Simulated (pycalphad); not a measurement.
Source of the numbers: pycalphad with the COST 507 light-alloy database (1999); pressure 1 atm. The database dates from 1999; later assessments differ in places, in temperatures and in the compounds included. Amounts are mole fractions of atoms. Diffusion is slow at the low end, where real alloys seldom reach equilibrium.

Q: Give the equilibrium state of Ta-29.25Ti (wt.%) at 427 °C.

A: 
```
T = 700.00 K, P = 101325 Pa, N = 1 mol of atoms
G = -30068 J/mol, H = 12428 J/mol, S = 60.71 J/(mol K)  (SER reference)
chemical potentials (J/mol): Ta -35066, Ti -26870
phase             fraction      x(Ta)      x(Ti)
HCP_A3              0.5316     0.0198     0.9802
BCC_A2              0.4684     0.8107     0.1893
```

Q: Give the equilibrium state of Ta-29.25Ti (wt.%) at 2027 °C.

A: 
```
T = 2300.00 K, P = 101325 Pa, N = 1 mol of atoms
G = -169515 J/mol, H = 78029 J/mol, S = 107.63 J/(mol K)  (SER reference)
chemical potentials (J/mol): Ta -179954, Ti -162835
phase             fraction      x(Ta)      x(Ti)
BCC_A2              0.5036     0.4648     0.5352
LIQUID              0.4964     0.3145     0.6855
```

BCC_A2 is bcc; HCP_A3 is hcp.
